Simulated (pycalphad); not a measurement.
All values are pycalphad results on the COST 507 light-alloy database (1999) (1 atm), not direct measurements. The data set is of 1999 and partly superseded. Diffusion is slow at the low end, where real alloys seldom reach equilibrium.

Molar enthalpy of Zn-8.421Mg (wt.%) in equilibrium (SER reference):

| T (K) | H (kJ/mol) | phases |
|---|---|---|
| 1150 | 28.93 | LIQUID |
| 1110 | 27.62 | LIQUID |
| 1070 | 26.29 | LIQUID |
| 1030 | 24.95 | LIQUID |
| 990 | 23.58 | LIQUID |
| 950 | 22.19 | LIQUID |
| 910 | 20.78 | LIQUID |
| 870 | 19.36 | LIQUID |
| 850 | 18.64 | LIQUID |
| 830 | 17.92 | LIQUID |
| 790 | 14.44 | LIQUID + LAVES_C14 |
| 750 | 11.40 | LIQUID + LAVES_C14 |
| 710 | 9.19 | LIQUID + LAVES_C14 |
| 670 | 7.37 | LIQUID + LAVES_C14 |
| 650 | 2.36 | MG2ZN11 + LAVES_C14 |
| 630 | 1.77 | MG2ZN11 + LAVES_C14 |
| 590 | 0.63 | MG2ZN11 + LAVES_C14 |
| 550 | -0.50 | MG2ZN11 + LAVES_C14 |
| 510 | -1.61 | MG2ZN11 + LAVES_C14 |
| 470 | -2.70 | MG2ZN11 + LAVES_C14 |
| 430 | -3.77 | MG2ZN11 + LAVES_C14 |
| 390 | -4.83 | MG2ZN11 + LAVES_C14 |
| 350 | -5.87 | MG2ZN11 + LAVES_C14 |

Cooling from 830 K to 650 K, across the freezing range, releases 15.6 kJ/mol, or 272 J/g. The slope is 36 J/(mol K) in the liquid and 29 J/(mol K) just below the solidus, where it includes any heat of precipitation. Liquidus 814 K, solidus 654 K. Changes were sought between steps of 20 K, so a narrower field can be missed.

Database names, with the compositions (at.%) that they take in these runs: LAVES_C14: Zn 67 Mg 33; MG2ZN11: Zn 85 Mg 15.
